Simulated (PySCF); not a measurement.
Gas-phase reaction: 3 Te(CH3)2 ⇌ 3 H2Te + 2 C3H6 (cyclic)

Method: PySCF energies plus ideal-gas RRHO corrections (1 bar). † marks an energy on the PBE0/def2-TZVP geometry and frequencies; other levels use their own. All species are closed-shell singlets. Te: scalar-relativistic def2 core potential, no spin-orbit coupling.

PBE/def2-SVP gives ΔH°(298 K) = 171 kJ.

Problem. What do PBE0/def2-SVP†, HF/def2-TZVP†, LDA/def2-TZVP† give?

Solution. PBE0/def2-SVP†: 162 kJ; HF/def2-TZVP†: 174 kJ; LDA/def2-TZVP†: 211 kJ. For scale, ΔH°(298 K) is 171 kJ at this level, 218 kJ at ωB97M-V/def2-TZVP†, and runs from -3 to 256 kJ over the 18 levels computed († marks an energy on the PBE0/def2-TZVP geometry).
